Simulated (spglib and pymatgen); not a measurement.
BaNd$_{2}$Ti$_{3}$O$_{10}$ in Cmcm

```cif
data_Ba4Nd8O40Ti12
_chemical_formula_sum 'Ba4 Nd8 Ti12 O40'
_space_group_name_H-M_alt 'Cmcm'
_space_group_IT_number 63
_space_group_name_Hall '-C 2c 2'
_cell_length_a 3.92799
_cell_length_b 28.49113
_cell_length_c 7.69400
_cell_angle_alpha 90.000
_cell_angle_beta 90.000
_cell_angle_gamma 90.000
loop_
_atom_site_label
_atom_site_type_symbol
_atom_site_symmetry_multiplicity
_atom_site_Wyckoff_symbol
_atom_site_fract_x
_atom_site_fract_y
_atom_site_fract_z
_atom_site_occupancy
Ba1 Ba 4 c 0.00000 0.25700 0.25000 1
Nd1 Nd 4 c 0.00000 0.58020 0.25000 1
Nd2 Nd 4 c 0.00000 0.42730 0.25000 1
Ti1 Ti 8 f 0.00000 0.14580 0.50510 1
Ti2 Ti 4 a 0.00000 0.00000 0.00000 1
O1 O 8 f 0.00000 0.36960 0.00740 1
O2 O 8 f 0.00000 0.20690 0.54720 1
O3 O 8 f 0.00000 0.06640 0.05550 1
O4 O 4 b 0.00000 0.50000 0.00000 1
O5 O 4 c 0.00000 0.01760 0.75000 1
O6 O 4 c 0.00000 0.12230 0.75000 1
O7 O 4 c 0.00000 0.14680 0.25000 1
```

Problem. Do the factor-group analysis of the Γ-point phonons.

Solution. Point group mmm, 32 atoms in the primitive cell, 96 modes. Γ = 14Ag + 10B1g + 4B2g + 14B3g + 6Au + 18B1u + 18B2u + 12B3u. Acoustic: B1u + B2u + B3u. IR active: 17B1u + 17B2u + 11B3u. Raman active: 14Ag + 10B1g + 4B2g + 14B3g. Silent: 6Au. (Labels as in phonopy's character tables, standard setting.)

The structure is the DFT-relaxed one (GGA, GGA+U or r2SCAN) of Materials Project entry mp-6622. Analysis: spglib and pymatgen, 0.01 Å.
